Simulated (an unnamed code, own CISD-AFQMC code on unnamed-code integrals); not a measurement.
CH2OS, SMILES `OC=S` (H–O–C–S torsion 0°) (charge 0, multiplicity 1).

Cartesian coordinates (Å):
```xyz
5

O      0.9810     0.1747     0.2565
C     -0.3322     0.2020     0.1021
S     -1.2134    -0.8350    -0.7650
H      1.3195    -0.5832    -0.2470
H     -0.7549     1.0415     0.6534
```
Charge 0, spin multiplicity 1.

Frozen-core energies in cc-pVDZ from the unnamed code at a geometry from PBE0-D3(BJ)/def2-TZVP; the HF reference has <S^2> = 0.00 and the T1 diagnostic is 0.019.

```tsv
level	energy (Ha)
HF	-511.41925
MP2	-511.86880
CCSD	-511.89082
CCSD(T)	-511.90723
```

Task: Estimate the energies of CCSDT, phaseless AFQMC, CISD trial (own CISD-AFQMC code on the unnamed code integrals; ±0.40 mHa) and CCSDT(Q), and give each level's difference from CCSDT(Q).

Result: 
| level | energy (Ha) | difference from CCSDT(Q) (mHa) |
|---|---|---|
| MP2 | -511.86880 | 40.66 |
| CCSD | -511.89082 | 18.64 |
| CCSD(T) | -511.90723 | 2.24 |
| CCSDT | -511.90788 | 1.58 |
| phaseless AFQMC, CISD trial (own CISD-AFQMC code on the unnamed code integrals; ±0.40 mHa) | -511.90937 | 0.09 |
| CCSDT(Q) | -511.90946 | 0.00 |
